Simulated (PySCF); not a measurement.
Gas-phase reaction: 6 GeCl₂ + 4 H₂ → 3 GeCl₄ + Ge₃H₈

Method: PySCF energies plus ideal-gas RRHO corrections (1 bar). † marks an energy on the PBE0/def2-TZVP geometry and frequencies; other levels use their own. MP2 freezes the core. 6-31G* has spherical d functions here. All species are closed-shell singlets. B3LYP is the form with VWN-RPA correlation. Ge: all electrons, no relativistic terms. MP2 isn't extrapolated to the basis-set limit; its ΔH°(298 K) is -510.0 kJ in def2-SVP and -467.5 kJ in def2-TZVPP. The harmonic model lacks anharmonicity and excited electronic states, which grow with temperature; levels with a mode under 35 cm⁻¹ are left out. Internal rotation in Ge₃H₈ is treated as a harmonic vibration of one conformer, which makes the entropy rough.

ΔH° and ΔS° at 298 K: B3LYP/6-31G* -105 kJ, -859 J/K; M06-2X/def2-TZVP† -323 kJ, -861 J/K; MP2/def2-SVP† -510 kJ, -861 J/K; MP2/def2-TZVPP† -468 kJ, -861 J/K; PBE/def2-SVP -255 kJ, -856 J/K; PBE0/def2-QZVP† -326 kJ, -861 J/K.

Task: With the heat capacities included, give log10 K (1 bar) at 500, 1000, 1200, 1800, 2500 K from B3LYP/6-31G*, M06-2X/def2-TZVP†, MP2/def2-SVP†, MP2/def2-TZVPP†, PBE/def2-SVP, PBE0/def2-QZVP†.

Result: 
| T (K) | B3LYP/6-31G* | M06-2X/def2-TZVP† | MP2/def2-SVP† | MP2/def2-TZVPP† | PBE/def2-SVP | PBE0/def2-QZVP† |
|---|---|---|---|---|---|---|
| 500 | -34.0 | -11.3 | 8.3 | 3.8 | -18.0 | -10.9 |
| 1000 | -39.0 | -27.7 | -18.0 | -20.2 | -30.9 | -27.6 |
| 1200 | -39.7 | -30.3 | -22.2 | -24.0 | -32.9 | -30.1 |
| 1800 | -40.3 | -34.1 | -28.7 | -29.9 | -35.7 | -34.0 |
| 2500 | -40.2 | -35.8 | -31.9 | -32.8 | -36.8 | -35.7 |
